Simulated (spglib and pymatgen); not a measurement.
HfZrFe₄ structure problem

A powder of HfZrFe4 is cubic.

Simulated powder pattern, Cu Kα, λ = 1.54184 Å (kinematic, ideal powder, no thermal factors, no anomalous dispersion; the 18 strongest lines at most, above 1 %, up to 2θ = 90°):

| 2θ (°) | I/Imax (%) |
|---|---|
| 21.82 | 16 |
| 25.24 | 6.9 |
| 36.00 | 59 |
| 42.49 | 100 |
| 44.48 | 18 |
| 56.88 | 4.5 |
| 58.50 | 3.3 |
| 64.72 | 22 |
| 69.18 | 30 |
| 76.35 | 21 |
| 80.54 | 3.9 |
| 81.92 | 1.6 |
| 87.42 | 9.9 |

Index the lines and give the lattice centring and cell parameters.

With 1/d² = (h² + k² + l²)/a², the values of sin²θ stand in the ratios 3 : 4 : 8 : 11 : 12 : 19 : 20 : 24 : 27 : 32 : 35 : 36 : 40. Centring F, a = b = c = 7.056 Å, α = β = γ = 90.00°. Lines: 21.82° (111), 25.24° (200), 36.00° (220), 42.49° (311), 44.48° (222), 56.88° (331), 58.50° (420), 64.72° (422), 69.18° (511)+(333), 76.35° (440), 80.54° (531), 81.92° (442)+(600), 87.42° (620). The structure behind the pattern has space group F-43m (No. 216); the lines alone need not fix it.

Coordinates from mp-1224188 of the Materials Project (computed, not measured). (spglib and pymatgen; tolerance 0.01 Å.)
